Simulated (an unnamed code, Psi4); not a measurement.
Input for Psi4:
```
memory 2 GB

molecule mol {
1 1
  Si   -0.000000   -0.000000   -0.605222
  F     0.000000    0.000000    0.941456
}

set basis sto-3g
set reference rhf
set freeze_core true
set mp2_type conv
set scf_type pk
set puream true
set d_convergence 1e-8

energy('mp2')
print_variables()
```

Problem. Write the same job for the unnamed code.

Solution. One answer among several that fit: 
Input for the unnamed code:
```yaml
crystal:
  periodic: [false, false, false]
  atoms:
    - {symbol: Si, position_ang: [-0.00000000, -0.00000000, -0.60522188]}
    - {symbol: F, position_ang: [0.00000000, 0.00000000, 0.94145625]}
basis:
  gaussian:
    orbitals: STO-3G
total_charge: 1
magnetization: {spin_polarized: false}
correlation: {method: mp2, electrons: outside_noble_gas}
accuracy: high
```

Both were run: Psi4 gave -383.514139 Eh and the unnamed code -383.514139 Eh, 0.000 mEh apart.
